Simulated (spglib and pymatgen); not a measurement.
Space group P6₃/mmc (No. 194); a = b = 2.8271 Å, c = 9.1860 Å, α = β = 90.00°, γ = 120.00°

| atom | site | symmetry | x | y | z |
|---|---|---|---|---|---|
| Al | 2a | -3m. | 0.0000 | 0.0000 | 0.0000 |
| Al | 2c | -6m2 | 0.3333 | 0.6667 | 0.2500 |

In a 2×2×2 supercell of the conventional cell, repeated periodically, the Al atom at (0.3333, 0.6667, 0.2500) of the first cell is replaced by Sc; no atom relaxes.

Task: Give the symmetry of the changed crystal and its independent sites.

Result: Hexagonal, point group -6m2 (order 12, from 24), Pearson symbol hP32. Geometry alone; nothing is said of energy. Sites in one of the equivalent settings:

Space group P-6m2 (No. 187); a = b = 5.654 Å, c = 18.372 Å, α = β = 90.00°, γ = 120.00°

```tsv
atom	site	symmetry	x	y	z
Al	6n	.m.	0.3333	0.1667	0.1250
Al	6n	.m.	0.3333	0.1667	0.3750
Al	2h	3m.	0.3333	0.6667	0.1250
Al	2h	3m.	0.3333	0.6667	0.3750
Sc	1a	-6m2	0.0000	0.0000	0.0000
Al	1b	-6m2	0.0000	0.0000	0.5000
Al	3j	mm2	0.0000	0.5000	0.0000
Al	3k	mm2	0.5000	0.5000	0.5000
Al	6n	.m.	0.1667	0.3333	0.2500
Al	2i	3m.	0.6667	0.3333	0.2500
```

The structure is the DFT-relaxed one (GGA, GGA+U or r2SCAN) of Materials Project entry mp-1183144. (spglib and pymatgen; tolerance 0.01 Å.)
